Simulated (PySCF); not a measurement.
Gas-phase reaction: 2 (CH₃)₃SiCl = 2 SiCl + 3 C₂H₆

Energies from PySCF (xtb for GFN2), thermal terms from the rigid-rotor harmonic-oscillator model, ideal gas at 1 bar. † marks an energy on the PBE0/def2-TZVP geometry and frequencies; other levels use their own. MP2 freezes the core. 6-31G* has spherical d functions here. Open shells (unrestricted): SiCl (multiplicity 2, electronic degeneracy 4); the rest are closed-shell singlets. GFN2 has no spin-polarisation term. Spin-orbit splitting is ignored; it lowers the true energy and changes the entropy of SiCl. B3LYP is the form with VWN-RPA correlation. MP2 isn't extrapolated to the basis-set limit; its ΔH°(298 K) is 700.9 kJ in def2-SVP and 774.0 kJ in def2-TZVPP. The harmonic model lacks anharmonicity and excited electronic states, which grow with temperature; levels with a mode under 35 cm⁻¹ are left out. Internal rotation in (CH₃)₃SiCl, C₂H₆ is treated as a harmonic vibration of one conformer, which makes the entropy rough.

```csv
level,"ΔE electronic, kJ","ΔH°(298 K), kJ","ΔS°(298 K), J/K","ΔG°(1600 K), kJ"
B3LYP/def2-TZVP†,641,649,436,27
GFN2-xTB,446,449,406,-131
HF/6-31G*,556,564,444,-76
HF/def2-TZVP†,585,592,436,-30
MP2/def2-SVP†,693,701,436,79
PBE/def2-SVP,662,669,432,52
PBE/def2-TZVP†,674,682,436,60
PBE0/def2-SVP†,690,698,436,75
PBE0/def2-TZVP,705,713,436,90
ωB97M-V/def2-TZVP†,738,746,436,123
ωB97X-V/def2-TZVP†,751,759,436,137
```
ΔH° is lowest at GFN2-xTB and highest at ωB97X-V/def2-TZVP†. No reference value is set beside these.
